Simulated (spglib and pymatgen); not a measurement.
Rb2IrF6 structure problem

Space group P-3m1 (No. 164); a = 5.9464 Å, b = 5.9464 Å, c = 4.7619 Å, α = 90.00°, β = 90.00°, γ = 120.00°

```tsv
atom	site	symmetry	x	y	z
Rb	2d	3m.	0.6667	0.3333	0.2096
Ir	1b	-3m.	0.0000	0.0000	0.5000
F	6i	.m.	0.1591	0.3182	0.2746
```

**Question.** Compute the powder pattern for Cu Kα1 radiation (λ = 1.54056 Å).

**Answer.** Simulated powder pattern, Cu Kα1, λ = 1.54056 Å (kinematic, ideal powder, no thermal factors, no anomalous dispersion; the 30 strongest lines at most, above 1 %, up to 2θ = 90°):

| 2θ (°) | d (Å) | I/Imax (%) | hkl |
|---|---|---|---|
| 17.20 | 5.150 | 35 | (1 0 -1 0) |
| 18.62 | 4.762 | 16 | (0001) |
| 25.46 | 3.496 | 100 | (0 1 -1 1)+(1 0 -1 1) |
| 30.03 | 2.973 | 58 | (1 1 -2 0) |
| 35.57 | 2.522 | 14 | (1 1 -2 1) |
| 39.76 | 2.265 | 52 | (2 0 -2 1)+(0 2 -2 1) |
| 41.76 | 2.161 | 30 | (1 0 -1 2)+(0 1 -1 2) |
| 46.62 | 1.946 | 4.3 | (2 1 -3 0) |
| 50.62 | 1.802 | 30 | (1 2 -3 1)+(2 1 -3 1) |
| 52.29 | 1.748 | 24 | (0 2 -2 2)+(2 0 -2 2) |
| 53.32 | 1.717 | 12 | (3 0 -3 0) |
| 56.98 | 1.615 | 4.0 | (3 0 -3 1)+(0 3 -3 1) |
| 61.04 | 1.517 | 3.4 | (1 0 -1 3)+(0 1 -1 3) |
| 61.48 | 1.507 | 22 | (2 1 -3 2)+(1 2 -3 2) |
| 62.42 | 1.487 | 14 | (2 2 -4 0) |
| 65.27 | 1.428 | 2.1 | (3 1 -4 0) |
| 65.75 | 1.419 | 3.3 | (2 2 -4 1) |
| 66.75 | 1.400 | 12 | (1 1 -2 3) |
| 68.53 | 1.368 | 13 | (3 1 -4 1)+(1 3 -4 1) |
| 69.51 | 1.351 | 5.6 | (0 2 -2 3)+(2 0 -2 3) |
| 76.60 | 1.243 | 6.9 | (0 4 -4 1) |
| 77.54 | 1.230 | 3.7 | (2 1 -3 3)+(1 2 -3 3) |
| 77.94 | 1.225 | 10 | (1 3 -4 2)+(3 1 -4 2) |
| 82.75 | 1.165 | 6.8 | (0 3 -3 3)+(3 0 -3 3) |
| 83.23 | 1.160 | 2.9 | (0 1 -1 4)+(1 0 -1 4) |
| 84.41 | 1.147 | 8.0 | (2 3 -5 1)+(3 2 -5 1) |
| 85.71 | 1.132 | 5.7 | (4 0 -4 2)+(0 4 -4 2) |
| 86.54 | 1.124 | 6.7 | (4 1 -5 0) |
| 88.37 | 1.105 | 3.9 | (1 1 -2 4) |
| 89.54 | 1.094 | 2.5 | (1 4 -5 1)+(4 1 -5 1) |

Structure: Materials Project mp-554337, relaxed with DFT. (spglib and pymatgen; tolerance 0.01 Å.)
